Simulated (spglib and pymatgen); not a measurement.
Space group Cmcm (No. 63); a = 3.100 Å, b = 18.017 Å, c = 5.161 Å, α = β = γ = 90.00°

| atom | site | symmetry | x | y | z |
|---|---|---|---|---|---|
| Ce | 4c | m2m | 0.0000 | 0.5361 | 0.2500 |
| Mg | 4c | m2m | 0.0000 | 0.1267 | 0.7500 |
| Mg | 4c | m2m | 0.0000 | 0.2169 | 0.2500 |

In the conventional cell, repeated periodically, the Mg atom at (0.0000, 0.2169, 0.2500) of the first cell is replaced by Sc; no atom relaxes.

**Question.** Which space group has the crystal after this change?

**Answer.** Orthorhombic, point group mm2 (order 4, from 8), Pearson symbol oP12. Sites in one of the equivalent settings:

Space group Pmm2 (No. 25); a = 3.100 Å, b = 5.161 Å, c = 18.017 Å, α = β = γ = 90.00°

```tsv
atom	site	symmetry	x	y	z
Ce	1b	mm2	0.0000	0.5000	0.4639
Ce	1c	mm2	0.5000	0.0000	0.0361
Mg	1b	mm2	0.0000	0.5000	0.1267
Mg	1c	mm2	0.5000	0.0000	0.3733
Mg	1d	mm2	0.5000	0.5000	0.2831
Mg	1a	mm2	0.0000	0.0000	0.2169
Ce	1d	mm2	0.5000	0.5000	0.9639
Ce	1a	mm2	0.0000	0.0000	0.5361
Mg	1d	mm2	0.5000	0.5000	0.6267
Mg	1a	mm2	0.0000	0.0000	0.8733
Sc	1b	mm2	0.0000	0.5000	0.7831
Mg	1c	mm2	0.5000	0.0000	0.7169
```

Structure: Materials Project mp-1039345, relaxed with DFT. Analysis: spglib and pymatgen, 0.01 Å.
